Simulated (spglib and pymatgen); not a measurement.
Pb has the cubic space group Im-3m (No. 229), the bcc (W type) structure, Pearson symbol cI2. Cell: a = 3.959 Å, b = 3.959 Å, c = 3.959 Å, α = 90.00°, β = 90.00°, γ = 90.00°. Pb on 2a is coordinated by 8 Pb at 3.429 Å (cubic). (Neighbours: up to the widest gap in distance over summed covalent radii, below 1.35, at either atom.)

Q: List the strongest reflections for Fe Kα radiation (λ = 1.93735 Å).

A: Simulated powder pattern, Fe Kα, λ = 1.93735 Å (kinematic, ideal powder, no thermal factors, no anomalous dispersion; the 30 strongest lines at most, above 1 %, up to 2θ = 90°):

| 2θ (°) | d (Å) | I/Imax (%) | hkl |
|---|---|---|---|
| 40.49 | 2.800 | 100 | (110) |
| 58.59 | 1.980 | 18 | (200) |
| 73.64 | 1.616 | 39 | (211) |
| 87.58 | 1.400 | 14 | (220) |

The structure is the DFT-relaxed one (GGA, GGA+U or r2SCAN) of Materials Project entry mp-22692. By spglib and pymatgen, symprec 0.01 Å.
